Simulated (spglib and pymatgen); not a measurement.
NaTiCu3Se4 structure problem

NaTiCu₃Se₄: cubic, a = 5.8944 Å, b = 5.8944 Å, c = 5.8944 Å, α = 90.00°, β = 90.00°, γ = 90.00°.

### Question
Compute d for (3 1 -2) and (-2 3 1) and their interplanar angle.

### Answer
d(3 1 -2) = 1.575 Å, d(-2 3 1) = 1.575 Å, angle between normals 110.9°; both lie in the zone [7 1 11].

### Question
Give the spacings of the planes (011) and (0 2 -1) and the angle between them.

### Answer
d(011) = 4.168 Å, d(0 2 -1) = 2.636 Å, angle between normals 71.6°; both lie in the zone [-1 0 0].

### Question
Compute d for (3 2 -1) and (201) and their interplanar angle.

### Answer
d(3 2 -1) = 1.575 Å, d(201) = 2.636 Å, angle between normals 53.3°; both lie in the zone [2 -5 -4].

Coordinates from mp-1180119 of the Materials Project (computed, not measured). (spglib and pymatgen; tolerance 0.01 Å.)
